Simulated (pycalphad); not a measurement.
All values are pycalphad results on the COST 507 light-alloy database (1999) (1 atm), not direct measurements. The data set is of 1999 and partly superseded. Diffusion is slow at the low end, where real alloys seldom reach equilibrium.

Molar enthalpy of Al-12.75W (at.%) in equilibrium (SER reference):

```tsv
T (K)	H (kJ/mol)	phases
1850	55.81	liquid
1775	53.43	liquid
1700	51.07	liquid
1625	48.70	liquid
1550	37.16	liquid + AL4W
1475	32.88	AL4W + liquid
1400	29.86	AL4W + liquid
1325	27.19	AL4W + liquid
1250	24.66	AL4W + liquid
1175	22.21	AL4W + liquid
1100	18.32	AL5W + liquid
1025	15.93	AL5W + liquid
950	10.87	AL5W + AL12W
875	8.43	AL5W + AL12W
800	6.11	AL5W + AL12W
725	3.88	AL5W + AL12W
650	1.72	AL5W + AL12W
575	-0.37	AL5W + AL12W
500	-2.41	AL5W + AL12W
```

Cooling from 1625 K to 950 K, across the freezing range, releases 37.8 kJ/mol, or 805 J/g. The slope is 32 J/(mol K) in the liquid and 33 J/(mol K) just below the solidus, where it includes any heat of precipitation. Liquidus 1605 K, solidus 969 K. Changes were sought between steps of 75 K, so a narrower field can be missed.

Database names, with the compositions (at.%) that they take in these runs: AL4W: Al 80 W 20; AL5W: Al 83 W 17; AL12W: Al 92 W 8.
